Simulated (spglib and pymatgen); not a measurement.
## TbZnNi structure problem

A powder of TbZnNi is hexagonal.

Simulated powder pattern, Cu Kα, λ = 1.54184 Å (kinematic, ideal powder, no thermal factors, no anomalous dispersion; the 18 strongest lines at most, above 1 %, up to 2θ = 90°):

```csv
2θ (°),I/Imax (%)
25.54,17
29.58,16
35.14,100
38.26,79
39.47,45
45.02,20
46.57,11
48.54,21
54.79,17
60.52,29
64.28,21
68.35,11
72.75,20
76.20,13
81.84,8.5
83.72,7.8
84.19,7.6
89.80,7.1
```

Assign Miller indices and find the cell.

Centring P, a = 6.975 Å, b = 6.975 Å, c = 3.751 Å, α = 90.00°, β = 90.00°, γ = 120.00°. Lines: 25.54° (1 1 -2 0), 29.58° (2 0 -2 0), 35.14° (1 1 -2 1), 38.26° (2 0 -2 1), 39.47° (2 1 -3 0), 45.02° (3 0 -3 0), 46.57° (2 1 -3 1), 48.54° (0002), 54.79° (3 1 -4 0), 60.52° (3 1 -4 1), 64.28° (2 1 -3 2), 68.35° (3 0 -3 2), 72.75° (3 2 -5 1), 76.20° (3 1 -4 2), 81.84° (1 1 -2 3), 83.72° (2 0 -2 3), 84.19° (5 0 -5 1), 89.80° (4 2 -6 1). The structure behind the pattern has space group P-62m (No. 189); the lines alone need not fix it.

Structure: Materials Project mp-13536, relaxed with DFT. By spglib and pymatgen, symprec 0.01 Å.
